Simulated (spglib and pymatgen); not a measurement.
Simulated powder pattern, Cu Kα1, λ = 1.54056 Å (kinematic, ideal powder, no thermal factors, no anomalous dispersion; the 14 strongest lines at most, above 1 %, up to 2θ = 90°):

```
2θ (°)  I/Imax (%)
------  ----------
15.17          100
15.33           64
26.62           52
27.35           33
30.62           17
31.50           15
32.79           29
36.38           24
38.13           35
41.07           39
46.66           18
46.94           16
49.88           15
50.73           17
```

Which structure gives this pattern?
A. KNb(CuS2)2, Ama2 (No. 40), a = 7.4303 Å, b = 18.3749 Å, c = 5.5456 Å, α = β = γ = 90.00°
B. K2NbAgS4, Fddd, origin choice 1 (No. 70), a = 5.9646 Å, b = 13.5217 Å, c = 23.1068 Å, α = β = γ = 90.00°
C. K2VAgS4, Fddd, origin choice 1 (No. 70), a = 5.7946 Å, b = 13.0130 Å, c = 22.3583 Å, α = β = γ = 90.00°
D. Rb2NbAgS4, Fddd, origin choice 1 (No. 70), a = 5.9815 Å, b = 13.9620 Å, c = 24.0997 Å, α = β = γ = 90.00°

B, K2NbAgS4, Fddd, origin choice 1 (No. 70), a = 5.9646 Å, b = 13.5217 Å, c = 23.1068 Å, α = β = γ = 90.00°

Other candidates: Rb2NbAgS4, DFT-relaxed, Materials Project mp-14636; K2VAgS4, DFT-relaxed, Materials Project mp-8900; KNb(CuS2)2, DFT-relaxed, Materials Project mp-1106233.

Structure: Materials Project mp-15214, relaxed with DFT. Analysis: spglib and pymatgen, 0.01 Å.
